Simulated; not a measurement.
## Habitual settings against a tight run: Rb₂LiNbF₆ (P1, 10 atoms in the cell)

Self-consistent single point.

```yaml
crystal:
  lattice:
    - [0.00000, 4.27155, 4.27155]
    - [4.27155, 0.00000, 4.27155]
    - [4.27155, 4.27155, 0.00000]
  atoms:
    - { symbol: Rb, position: [0.24861, 0.23126, 0.26797] }
    - { symbol: Rb, position: [0.75562, 0.74271, 0.75426] }
    - { symbol: Li, position: [0.50382, 0.50814, 0.49264] }
    - { symbol: Nb, position: [0.98661, 0.99905, 0.00596], spin: 1.0 }
    - { symbol: F, position: [0.24141, 0.25004, 0.75747] }
    - { symbol: F, position: [0.75281, 0.75611, 0.23941] }
    - { symbol: F, position: [0.75172, 0.25450, 0.24356] }
    - { symbol: F, position: [0.25457, 0.76050, 0.74775] }
    - { symbol: F, position: [0.24586, 0.75959, 0.23422] }
    - { symbol: F, position: [0.75897, 0.23811, 0.75677] }
```
(The spins are starting values, not results.)

Computed with PBEsol, default PAW files made with PBE (plane waves).

Base settings: basis.ecutwfc = 30.9 Ry; kpoints.mp_grid.grid = 3 3 3; hamiltonian.xc = pbesol; hamiltonian.pseudopotentials = {kind: paw} (the program's default PAW files); magnetization.spin_polarized = true; scf.occupations.method = gaussian; scf.occupations.width = 0.0037 Ry.

Tight run (finer mesh or higher cutoff; not a proven limit): basis.ecutwfc: 30.9 Ry → 43.4 Ry; kpoints.mp_grid.grid: 3 3 3 → 5 5 5; scf.convergence.dr2_threshold: default (1e-07 eV) → 1e-09 eV. It gave Fermi level (on the code's own zero) 7.85 eV; pressure -2.28 GPa; largest force (vector length) 1.622 eV/Å; size of the cell's spin moment 2.00 μB.

Quick runs, as changes from the base:
- A: the base itself
- B: basis.ecutwfc: 30.9 Ry → 15.4 Ry; kpoints.mp_grid.grid: 3 3 3 → 4 4 4; kpoints.mp_grid.shift: default → 0.5 0.5 0.5

Energies are extrapolated to zero smearing width, which holds to low order in the width alone.

The count of work is k-points × plane waves × bands × iterations; it is no time. Core times come from one kind of shared machine and are given to one figure; runs under 30 s give none.

Pressures in the table are the program's without its Pulay estimate, at a fixed set of plane waves; the tight run's value above holds the estimate.

The starting cell comes from a database of computed structures (which also holds hypothetical and non-ambient phases and stackings), without a prior relaxation at this level. Its atoms were displaced at random from the sites of space group no. 225. With one magnetic atom in the cell only a parallel order is possible. In the base run, forces exceed 1 eV/Å. Without a gap this mesh is coarse (it stands for a supercell whose shortest vector is 18 Å).

| run | energy less tight (meV/atom) | pressure less tight (GPa) | largest miss in a force vector (eV/Å) | count of work / tight | core time / tight (rough) |
|---|---|---|---|---|---|
| A | 3.3 | -0.46 | 0.016 | 0.12 | 0.1 |
| B | 5159.7 | -192.62 | 0.731 | 0.092 | 0.1 |

Among the runs at the tight run's level, the energy misses run from 3.3 to 5159.7 meV/atom.

Left out of this page: 4 runs of the series outside the window shown, repeating another row's setting, or not comparable.

Keys are those of the program.
